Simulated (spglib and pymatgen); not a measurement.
GdPPt structure problem

A powder of GdPPt is hexagonal.

Simulated powder pattern, Fe Kα, λ = 1.93735 Å (kinematic, ideal powder, no thermal factors, no anomalous dispersion; the 18 strongest lines at most, above 1 %, up to 2θ = 90°):

| 2θ (°) | I/Imax (%) |
|---|---|
| 28.31 | 2.7 |
| 31.48 | 26 |
| 42.85 | 100 |
| 56.05 | 37 |
| 58.57 | 11 |
| 63.97 | 1.8 |
| 65.71 | 3.7 |
| 68.02 | 6.8 |
| 73.04 | 23 |
| 85.41 | 25 |

Task: Index the lines and give the lattice centring and cell parameters.

Result: Centring P, a = b = 4.123 Å, c = 3.961 Å, α = β = 90.00°, γ = 120.00°. Lines: 28.31° (0001), 31.48° (1 0 -1 0), 42.85° (1 0 -1 1), 56.05° (1 1 -2 0), 58.57° (0002), 63.97° (1 1 -2 1), 65.71° (2 0 -2 0), 68.02° (1 0 -1 2), 73.04° (2 0 -2 1), 85.41° (1 1 -2 2). The structure behind the pattern has space group P-6m2 (No. 187); the lines alone need not fix it.

Structure: Materials Project mp-16340, relaxed with DFT. (spglib and pymatgen; tolerance 0.01 Å.)
